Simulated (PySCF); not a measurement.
Gas-phase reaction: B3O3F3 + 2 BH2 = BF3.H2O + 2 B2O + 2 H

Method: PySCF energies plus ideal-gas RRHO corrections (1 bar). S°(298 K) at PBE0/def2-TZVP differs from the NASA 1993 table for BH2 (+14 J/mol/K), B2O (+19 J/mol/K); whether the harmonic model or the table's entry is off was not settled. † marks an energy on the PBE0/def2-TZVP geometry and frequencies; other levels use their own. MP2 and CCSD(T) freeze the core. 6-31G* has spherical d functions here. Open shells (unrestricted): BH2 (multiplicity 2), H (multiplicity 2); the rest are closed-shell singlets. B3LYP is the form with VWN-RPA correlation. Adducts (BF3.H2O) have no counterpoise correction, and HF, PBE, BLYP, B3LYP and PBE0 lack dispersion. BF3.H2O: computed as isolated molecules; such fragments, hydroxides, amides, oligomers or adducts are transient or little studied in the gas. MP2 isn't extrapolated to the basis-set limit; its ΔH°(298 K) is 1171.9 kJ in def2-SVP and 1150.4 kJ in def2-TZVPP. CCSD(T) isn't extrapolated to the basis-set limit. The harmonic model lacks anharmonicity and excited electronic states, which grow with temperature; levels with a mode under 35 cm⁻¹ are left out. Strong static correlation: B2O. Internal rotation in BF3.H2O is treated as a harmonic vibration of one conformer, which makes the entropy rough. Soft modes under 120 cm⁻¹ make the harmonic entropy rough for B2O.

```tsv
level	ΔE electronic, kJ	ΔH°(298 K), kJ	ΔS°(298 K), J/K	ΔG°(1400 K), kJ
B3LYP/6-31G*	1253	1225	285	793
BLYP/def2-TZVP†	1146	1118	313	648
CCSD(T)/def2-SVP†	1127	1100	313	629
MP2/def2-TZVPP†	1178	1150	313	680
PBE/def2-SVP	1217	1191	270	784
PBE0/def2-TZVP	1213	1186	313	715
LDA/def2-TZVP†	1277	1250	313	780
ωB97M-V/def2-TZVP†	1125	1098	313	628
ωB97X-V/def2-TZVP†	1175	1147	313	677
```
ΔH° is lowest at ωB97M-V/def2-TZVP† and highest at LDA/def2-TZVP†. No reference value is set beside these.
